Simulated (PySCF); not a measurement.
Gas-phase reaction: SnH2F2 + 2 H + SnH2 → 2 SnH3F

Method: PySCF energies plus ideal-gas RRHO corrections (1 bar). † marks an energy on the PBE0/def2-TZVP geometry and frequencies; other levels use their own. MP2 freezes the core. Open shells (unrestricted): H (multiplicity 2); the rest are closed-shell singlets. Sn: scalar-relativistic def2 core potential, no spin-orbit coupling. SnH2F2, SnH2, SnH3F: computed as isolated molecules; such fragments, hydroxides, amides, oligomers or adducts are transient or little studied in the gas. MP2 isn't extrapolated to the basis-set limit; its ΔH°(298 K) is -477.1 kJ in def2-SVP and -490.5 kJ in def2-TZVPP. The harmonic model lacks anharmonicity and excited electronic states, which grow with temperature; levels with a mode under 35 cm⁻¹ are left out.

```
level               ΔE electronic, kJ  ΔH°(298 K), kJ  ΔS°(298 K), J/K  ΔG°(2500 K), kJ
------------------  -----------------  --------------  ---------------  ---------------
MP2/def2-TZVPP†                  -522            -491             -222              101
PBE/def2-SVP                     -511            -481             -222              108
PBE/def2-TZVP†                   -517            -485             -222              106
PBE0/def2-SVP†                   -525            -493             -222               98
LDA/def2-TZVP†                   -591            -559             -222               32
ωB97M-V/def2-TZVP†               -545            -513             -222               79
ωB97X-V/def2-TZVP†               -552            -520             -222               72
```
ΔH° is lowest at LDA/def2-TZVP† and highest at PBE/def2-SVP. No reference value is set beside these.
